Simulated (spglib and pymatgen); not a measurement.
# LaCu3(RuO3)4: a form to analyse

```yaml
crystal:
  lattice:
    - [-3.77271, 3.77271, 3.77271]
    - [3.77271, -3.77271, 3.77271]
    - [3.77271, 3.77271, -3.77271]
  atoms:
    - { symbol: La, position: [0.00000, 0.00000, 0.00000] }
    - { symbol: Cu, position: [0.00000, 0.50000, 0.50000] }
    - { symbol: Cu, position: [0.50000, 0.00000, 0.50000] }
    - { symbol: Cu, position: [0.50000, 0.50000, 0.00000] }
    - { symbol: Ru, position: [0.50000, 0.50000, 0.50000] }
    - { symbol: Ru, position: [0.00000, 0.00000, 0.50000] }
    - { symbol: Ru, position: [0.50000, 0.00000, 0.00000] }
    - { symbol: Ru, position: [0.00000, 0.50000, 0.00000] }
    - { symbol: O, position: [0.17273, 0.30614, 0.47887] }
    - { symbol: O, position: [0.82727, 0.69386, 0.52113] }
    - { symbol: O, position: [0.82727, 0.30614, 0.13341] }
    - { symbol: O, position: [0.17273, 0.69386, 0.86659] }
    - { symbol: O, position: [0.47887, 0.17273, 0.30614] }
    - { symbol: O, position: [0.52113, 0.82727, 0.69386] }
    - { symbol: O, position: [0.13341, 0.82727, 0.30614] }
    - { symbol: O, position: [0.86659, 0.17273, 0.69386] }
    - { symbol: O, position: [0.30614, 0.47887, 0.17273] }
    - { symbol: O, position: [0.69386, 0.52113, 0.82727] }
    - { symbol: O, position: [0.30614, 0.13341, 0.82727] }
    - { symbol: O, position: [0.69386, 0.86659, 0.17273] }
```

Q: Write the same structure as an XYZ file.

A: 
```xyz
20
Lattice="-3.7727 3.7727 3.7727 3.7727 -3.7727 3.7727 3.7727 3.7727 -3.7727" Properties=species:S:1:pos:R:3 pbc="T T T"
La     0.0000     0.0000     0.0000
Cu     3.7727     0.0000     0.0000
Cu     0.0000     3.7727     0.0000
Cu     0.0000     0.0000     3.7727
Ru     1.8864     1.8864     1.8864
Ru     1.8864     1.8864    -1.8864
Ru    -1.8864     1.8864     1.8864
Ru     1.8864    -1.8864     1.8864
O      2.3100     1.3033     0.0000
O      1.4628     2.4694     3.7727
O     -1.4628     2.4694     3.7727
O      5.2355     1.3033     0.0000
O      0.0000     2.3100     1.3033
O      3.7727     1.4628     2.4694
O      3.7727    -1.4628     2.4694
O      0.0000     5.2355     1.3033
O      1.3033     0.0000     2.3100
O      2.4694     3.7727     1.4628
O      2.4694     3.7727    -1.4628
O      1.3033     0.0000     5.2355
```

Coordinates from mp-680690 of the Materials Project (computed, not measured). Analysis: spglib and pymatgen, 0.01 Å.
